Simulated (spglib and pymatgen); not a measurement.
**Mg₂GeB₂Ir₅ in P4/mbm**

Space group P4/mbm (No. 127); a = b = 9.417 Å, c = 2.924 Å, α = β = γ = 90.00°

```
atom  site  symmetry       x       y       z
----  ----  --------  ------  ------  ------
Mg      4g      m.2m  0.1749  0.3251  0.0000
Ge      2a     4/m..  0.0000  0.0000  0.0000
B       4g      m.2m  0.3748  0.1252  0.0000
Ir      2c      m.mm  0.0000  0.5000  0.5000
Ir      8j       m..  0.2129  0.0726  0.5000
```

In the conventional cell, repeated periodically, the Mg atom at (0.1749, 0.3251, 0.0000) of the first cell is removed; no atom relaxes.

### Question
Which space group has the crystal after this change?

### Answer
Orthorhombic, point group mm2 (order 4, from 16), Pearson symbol oS38. Geometry alone; nothing is said of energy. Sites in one of the equivalent settings:

Space group Amm2 (No. 38); a = 2.924 Å, b = 13.318 Å, c = 13.318 Å, α = 90.00°, β = 90.00°, γ = 90.00°

```
atom  site  symmetry       x       y       z
----  ----  --------  ------  ------  ------
Mg      4d       m..  0.0000  0.1749  0.0000
Mg      2a       mm2  0.0000  0.0000  0.3251
Ge      4d       m..  0.0000  0.2500  0.2500
B       4d       m..  0.0000  0.3748  0.0000
B       2a       mm2  0.0000  0.0000  0.8748
B       2a       mm2  0.0000  0.0000  0.1252
Ir      2b       mm2  0.5000  0.0000  0.5000
Ir      2b       mm2  0.5000  0.5000  0.5000
Ir      4e       m..  0.5000  0.1073  0.1799
Ir      4e       m..  0.5000  0.3927  0.3201
Ir      4e       m..  0.5000  0.3201  0.1073
Ir      4e       m..  0.5000  0.1799  0.3927
```

Structure: Materials Project mp-1106175, relaxed with DFT. Worked out with spglib and pymatgen to 0.01 Å.
